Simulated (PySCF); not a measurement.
# Computed properties of C4H10Se, SMILES CC[Se]CC

diethyl selenide (C4H10Se), SMILES CC[Se]CC. The structure is a stationary point at B3LYP-D3(BJ)/def2-SVP. One conformer was computed; it need not be the lowest. All values are computed for the isolated molecule unless a solvent is named; none is compared with measurement here.

**Structure.** All 39 harmonic modes at B3LYP-D3(BJ)/def2-SVP (PySCF) are real, so it is a minimum. With heavy atoms numbered as in [CH3:1][CH2:2][Se:3][CH2:4][CH3:5], the shortest bond between them is C4–C5 at 1.523 Å and the longest C2–Se3 at 1.976 Å.

**Vibrations.** The strongest infrared lines (harmonic, unscaled, degenerate partners summed) lie at 1244 cm⁻¹ (30 km/mol, H 75 %, C 25 %), 3124 cm⁻¹ (29 km/mol, H 90 %, C 10 %), 3024 cm⁻¹ (29 km/mol, H 97 %). The softest mode is at 43 cm⁻¹ and the zero-point energy is 82.2 kcal/mol.

**Electronic structure.** HF/def2-TZVP (PySCF) places the frontier levels at -8.54 and 3.41 eV, a gap of 11.95 eV, and gives a dipole moment of 1.82 D and a mean polarisability of 74.8 bohr³.

**Excitations.** TDA-B3LYP/def2-SVPD (PySCF) has S1 at 4.50 eV (275 nm, f = 0.000, dark); the most intense of the 6 singlets computed lies at 5.46 eV (f = 0.03). T1 (TDA) is at 4.09 eV, 0.41 eV under S1. No vertical singlet excitation falls in the visible range (under 3.1 eV).

**NMR.** GIAO shifts at KT2/pcSseg-1 (PySCF) (non-relativistic, atoms alike by connectivity averaged): ¹³C from 19.3 to 33.8 ppm against TMS; ¹H from 1.7 to 2.9 ppm against TMS.
